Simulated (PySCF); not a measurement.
Gas-phase reaction: 2 InHCl₂ + 5 C₂H₄ = 2 In(CH₃)₃ + 4 CHCl

Method: PySCF energies plus ideal-gas RRHO corrections (1 bar). † marks an energy on the PBE0/def2-TZVP geometry and frequencies; other levels use their own. MP2 freezes the core. All species are closed-shell singlets. In: scalar-relativistic def2 core potential, no spin-orbit coupling. Methyl groups turn as free rotors in In(CH₃)₃. InHCl₂: computed as isolated molecules; such fragments, hydroxides, amides, oligomers or adducts are transient or little studied in the gas. MP2 isn't extrapolated to the basis-set limit; its ΔH°(298 K) is 1721.2 kJ in def2-SVP and 1595.7 kJ in def2-TZVPP. The harmonic model lacks anharmonicity and excited electronic states, which grow with temperature; levels with a mode under 35 cm⁻¹ are left out. Soft modes under 120 cm⁻¹ make the harmonic entropy rough for InHCl₂, In(CH₃)₃.

ΔH° and ΔS° at 298 K: BLYP/def2-TZVP† 1565 kJ, -41 J/K; M06-2X/def2-TZVP† 1602 kJ, -41 J/K; MP2/def2-TZVPP† 1596 kJ, -41 J/K; PBE/def2-SVP 1617 kJ, -39 J/K; PBE/def2-TZVP† 1541 kJ, -41 J/K; r2SCAN/def2-TZVP† 1592 kJ, -41 J/K.

**Question.** With the heat capacities included, give log10 K (1 bar) at 500, 600, 1400, 1600, 2000 K from BLYP/def2-TZVP†, M06-2X/def2-TZVP†, MP2/def2-TZVPP†, PBE/def2-SVP, PBE/def2-TZVP†, r2SCAN/def2-TZVP†.

**Answer.** 
```
T (K)  BLYP/def2-TZVP†  M06-2X/def2-TZVP†  MP2/def2-TZVPP†  PBE/def2-SVP  PBE/def2-TZVP†  r2SCAN/def2-TZVP†
-----  ---------------  -----------------  ---------------  ------------  --------------  -----------------
500             -165.5             -169.3           -168.7        -170.8          -162.9             -168.3
600             -138.1             -141.3           -140.8        -142.5          -136.0             -140.5
1400             -59.7              -61.1            -60.9         -61.6           -58.8              -60.8
1600             -52.4              -53.6            -53.4         -54.0           -51.6              -53.3
2000             -42.1              -43.1            -42.9         -43.4           -41.5              -42.8
```
